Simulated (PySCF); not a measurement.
Gas-phase reaction: 3 In₂O + 3 F₂ = 6 InF + O₃

Method: PySCF energies (xtb for GFN2) plus ideal-gas RRHO corrections (1 bar). † marks an energy on the PBE0/def2-TZVP geometry and frequencies; other levels use their own. All species are closed-shell singlets. In: scalar-relativistic def2 core potential, no spin-orbit coupling. Strong static correlation: O₃.

PBE0/def2-TZVP gives ΔH°(298 K) = -1030 kJ.

Problem. What do r2SCAN/def2-TZVP†, ωB97M-V/def2-TZVP†, GFN2-xTB give?

Solution. r2SCAN/def2-TZVP†: -1033 kJ; ωB97M-V/def2-TZVP†: -1007 kJ; GFN2-xTB: -1203 kJ. For scale, ΔH°(298 K) is -1030 kJ at this level, -1007 kJ at ωB97M-V/def2-TZVP†, and runs from -1203 to -939 kJ over the 18 levels computed († marks an energy on the PBE0/def2-TZVP geometry).
